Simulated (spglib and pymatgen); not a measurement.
# Sm3Ga: one structure

An unreduced description of a crystal follows.

```
CELL_PARAMETERS angstrom
      4.80594     4.80594    -4.80594
     -4.80594     0.00000     0.00000
      0.00000     4.80594     4.80594
ATOMIC_POSITIONS crystal
  Ga 0.78537 0.56466 0.59291
  Ga 0.28537 0.06466 0.09291
  Sm 0.53537 0.81466 0.84291
  Sm 0.53537 0.81466 0.34291
  Sm 0.78537 0.56466 0.09291
  Sm 0.03537 0.31466 0.84291
  Sm 0.28537 0.06466 0.59291
  Sm 0.03537 0.31466 0.34291
```

Find the space group, the conventional cell and the occupied Wyckoff positions.

Cubic, point group m-3m, Pearson symbol cP4, Cu3Au type structure; the primitive cell holds 4 atoms. Sites, in one of the equivalent choices of origin:

Space group Pm-3m (No. 221); a = b = c = 4.8059 Å, α = β = γ = 90.00°

```tsv
atom	site	symmetry	x	y	z
Sm	3c	4/mm.m	0.0000	0.5000	0.5000
Ga	1a	m-3m	0.0000	0.0000	0.0000
```

Coordinates from mp-20366 of the Materials Project (computed, not measured). (spglib and pymatgen; tolerance 0.01 Å.)
